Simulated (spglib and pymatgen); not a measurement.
## HoB₄Rh structure problem

Data:

```cif
data_B16Ho4Rh4
_chemical_formula_sum 'Ho4 B16 Rh4'
_space_group_name_H-M_alt 'P 1'
_space_group_IT_number 1
_cell_length_a 5.93660
_cell_length_b 11.51250
_cell_length_c 3.54603
_cell_angle_alpha 90.000
_cell_angle_beta 90.000
_cell_angle_gamma 90.000
loop_
_space_group_symop_operation_xyz
  'x, y, z'
loop_
_atom_site_label
_atom_site_type_symbol
_atom_site_fract_x
_atom_site_fract_y
_atom_site_fract_z
_atom_site_occupancy
Ho1 Ho 0.36914 0.14879 0.50000 1
Ho2 Ho 0.63086 0.85121 0.50000 1
Ho3 Ho 0.86914 0.35121 0.50000 1
Ho4 Ho 0.13086 0.64879 0.50000 1
B1 B 0.11249 0.04693 0.00000 1
B2 B 0.88751 0.95307 0.00000 1
B3 B 0.61249 0.45307 0.00000 1
B4 B 0.38751 0.54693 0.00000 1
B5 B 0.13623 0.46921 0.00000 1
B6 B 0.86377 0.53079 0.00000 1
B7 B 0.63623 0.03079 0.00000 1
B8 B 0.36377 0.96921 0.00000 1
B9 B 0.02313 0.19249 0.00000 1
B10 B 0.97687 0.80751 0.00000 1
B11 B 0.52313 0.30751 0.00000 1
B12 B 0.47687 0.69249 0.00000 1
B13 B 0.21015 0.31303 0.00000 1
B14 B 0.78985 0.68697 0.00000 1
B15 B 0.71015 0.18697 0.00000 1
B16 B 0.28985 0.81303 0.00000 1
Rh1 Rh 0.35796 0.40525 0.50000 1
Rh2 Rh 0.64204 0.59475 0.50000 1
Rh3 Rh 0.85796 0.09475 0.50000 1
Rh4 Rh 0.14204 0.90525 0.50000 1
```

Task: Determine the space group and list the independent atoms.

Result: Orthorhombic, point group mmm, Pearson symbol oP24; the primitive cell holds 24 atoms. Sites, in one of the equivalent choices of origin:

Space group Pbam (No. 55); a = 5.937 Å, b = 11.512 Å, c = 3.546 Å, α = β = γ = 90.00°

```csv
atom,site,symmetry,x,y,z
Ho,4h,..m,0.3691,0.1488,0.5000
B,4g,..m,0.1125,0.0469,0.0000
B,4g,..m,0.1362,0.4692,0.0000
B,4g,..m,0.0231,0.1925,0.0000
B,4g,..m,0.2102,0.3130,0.0000
Rh,4h,..m,0.3580,0.4052,0.5000
```

The structure is the DFT-relaxed one (GGA, GGA+U or r2SCAN) of Materials Project entry mp-1212116. Worked out with spglib and pymatgen to 0.01 Å.
